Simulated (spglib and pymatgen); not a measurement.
Mg4AlB10: hexagonal, a = 3.0507 Å, b = 3.0507 Å, c = 17.2638 Å, α = 90.00°, β = 90.00°, γ = 120.00°.

Question: Give the spacings of the planes (0 -1 2) and (0 3 -2) and the angle between them.

Answer: d(0 -1 2) = 2.526 Å, d(0 3 -2) = 0.876 Å, angle between normals 168.8°; both lie in the zone [-1 0 0].

Question: Give the spacings of the planes (3 3 -2) and (-1 2 1) and the angle between them.

Answer: d(3 3 -2) = 0.508 Å, d(-1 2 1) = 1.519 Å, angle between normals 60.5°; both lie in the zone [7 -1 9].

Question: Compute d for (1 -1 1) and (-1 0 2) and their interplanar angle.

Answer: d(1 -1 1) = 2.612 Å, d(-1 0 2) = 2.526 Å, angle between normals 115.4°; both lie in the zone [-2 -3 -1].

The structure is the DFT-relaxed one (GGA, GGA+U or r2SCAN) of Materials Project entry mp-1222150. Analysis: spglib and pymatgen, 0.01 Å.
